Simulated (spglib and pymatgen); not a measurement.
Film: ZrPbF6, Cmme (No. 67), a = 7.5273 Å, b = 11.2462 Å, c = 5.3104 Å, α = β = γ = 90.00°.

Substrate: ZnO, P6₃mc (No. 186), a = b = 3.2373 Å, c = 5.2221 Å, α = β = 90.00°, γ = 120.00°; face (100).

### Question
How well do low-index faces of ZrPbF6 match ZnO (100)? Give a small common cell within about 3 % in length and 1 % in angle.

### Answer
This is not unique; one that fits is lattice matching after Zur and McGill, cells up to 250 Å², about 3 % in length and 1 % in angle, strain as put on the film; geometry alone, chemistry at the interface ignored.

| film face | film meshes | substrate meshes | area (Å²) | side 1 (Å) | side 2 (Å) | angle (°) | strain 1 (%) | strain 2 (%) |
|---|---|---|---|---|---|---|---|---|
| (100) | 2 | 7 | 118.3 | 5.22 | 22.66 | 90.0 | -1.7 | +0.8 |
| (010) | 3 | 7 | 118.3 | 5.22 | 22.66 | 90.0 | -1.7 | +0.4 |
| (001) | 5 | 12 | 202.9 | 12.29 | 17.01 | 76.1 | -2.6 | -1.6 |
| (110) | none | – | – | – | – | – | – | – |

ZnO: Structure: Materials Project mp-2133, relaxed with DFT.

Coordinates from mp-7310 of the Materials Project (computed, not measured). (spglib and pymatgen; tolerance 0.01 Å.)
